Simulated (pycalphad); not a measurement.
Computed with pycalphad from the COST 507 light-alloy database (1999), at 1 atm. These are 1990s assessments: newer ones move some temperatures and phases. Amounts are mole fractions of atoms. Diffusion is slow at the low end, where real alloys seldom reach equilibrium.

Q: Give the equilibrium state of Cu-14.4Y (at.%) at 500 K.

A: CU6Y, fraction 0.991, with 14.5 Y at.%; fcc, fraction 0.009, with <0.01 Y at.%.

Database names, with the compositions (at.%) that they take in these runs: CU6Y: Cu 85 Y 14.
